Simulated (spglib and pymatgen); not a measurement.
Space group C2/c (No. 15); a = 12.503 Å, b = 12.350 Å, c = 6.507 Å, α = γ = 90.00°, β = 90.78°

| atom | site | symmetry | x | y | z |
|---|---|---|---|---|---|
| Er | 8f | 1 | 0.4250 | 0.3256 | 0.0111 |
| Er | 8f | 1 | 0.1729 | 0.0753 | 0.5095 |
| Os | 4e | 2 | 0.0000 | 0.0057 | 0.2500 |
| Br | 8f | 1 | 0.1189 | 0.6971 | 0.0941 |
| Br | 8f | 1 | 0.1956 | 0.3877 | 0.0964 |

Question: What layers does a cut along (100) meet, and what is the surface unit cell?

Answer: Surface mesh 6.507 Å × 12.350 Å, angle 90.0°, area 80.36 Å². The stacking repeats (up to a lateral shift) every 6.251 Å. Layers (atoms within 0.1 Å grouped), per mesh:

| layer | height (Å) | atoms | gap to next (Å) |
|---|---|---|---|
| 1 | 0.00 | Br2 | 0.28 |
| 2 | 0.28 | Er2 | 0.68 |
| 3 | 0.96 | Br2 | 0.55 |
| 4 | 1.51 | Er2 | 0.94 |
| 5 | 2.45 | Os2 | 0.94 |
| 6 | 3.38 | Er2 | 0.55 |
| 7 | 3.93 | Br2 | 0.68 |
| 8 | 4.61 | Er2 | 0.28 |
| 9 | 4.89 | Br2 | 1.36 |

Structure: Materials Project mp-1212840, relaxed with DFT. (spglib and pymatgen; tolerance 0.01 Å.)
